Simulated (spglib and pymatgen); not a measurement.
Space group F-43m (No. 216); a = b = c = 13.7907 Å, α = β = γ = 90.00°

```csv
atom,site,symmetry,x,y,z
Y,16e,.3m,0.1542,0.1542,0.1542
Y,24f,2.mm,0.0000,0.0000,0.3121
Y,24g,2.mm,0.2500,0.2500,0.5639
Mg,16e,.3m,0.9210,0.9210,0.9210
Rh,16e,.3m,0.3586,0.3586,0.3586
```

Decompose the zone-centre vibrations into irreducible representations and say which are IR or Raman active.

Point group -43m, 24 atoms in the primitive cell, 72 modes. Γ = 5A1 + 5E + 7T1 + 12T2. Acoustic: T2. IR active: 11T2. Raman active: 5A1 + 5E + 11T2. Silent: 7T1. (Labels as in phonopy's character tables, standard setting.)

The structure is the DFT-relaxed one (GGA, GGA+U or r2SCAN) of Materials Project entry mp-1207807. (spglib and pymatgen; tolerance 0.01 Å.)
